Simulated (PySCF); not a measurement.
Gas-phase reaction: GaOH + 2 H + 2 O = Ga(OH)₃

Computed with PySCF (xtb for GFN2) and rigid-rotor harmonic-oscillator thermochemistry at 1 bar. † marks an energy on the PBE0/def2-TZVP geometry and frequencies; other levels use their own. CCSD(T) freezes the core. 6-31G* has spherical d functions here. Open shells (unrestricted): H (multiplicity 2), O (multiplicity 3, electronic degeneracy 9); the rest are closed-shell singlets. GFN2 has no spin-polarisation term. Spin-orbit splitting is ignored; it lowers the true energy and changes the entropy of O. B3LYP is the form with VWN-RPA correlation. Ga: all electrons, no relativistic terms. GaOH, Ga(OH)₃: computed as isolated molecules; such fragments, hydroxides, amides, oligomers or adducts are transient or little studied in the gas. CCSD(T) isn't extrapolated to the basis-set limit; its ΔH°(298 K) is -1406.3 kJ in def2-SVP and -1492.8 kJ in def2-TZVPP. The harmonic model lacks anharmonicity and excited electronic states, which grow with temperature; levels with a mode under 35 cm⁻¹ are left out. Warning, point group unlike the PBE0 one: GaOH (GFN2-xTB).

| level | ΔE electronic, kJ | ΔH°(298 K), kJ | ΔS°(298 K), J/K | ΔG°(1400 K), kJ |
|---|---|---|---|---|
| B3LYP/6-31G* | -1469 | -1410 | -482 | -718 |
| CCSD(T)/def2-SVP† | -1467 | -1406 | -484 | -712 |
| GFN2-xTB | -2230 | -2181 | -461 | -1522 |
| PBE0/def2-TZVP | -1532 | -1471 | -484 | -777 |
| LDA/def2-TZVP† | -1846 | -1786 | -484 | -1091 |
ΔH° is lowest at GFN2-xTB and highest at CCSD(T)/def2-SVP†. No reference value is set beside these.
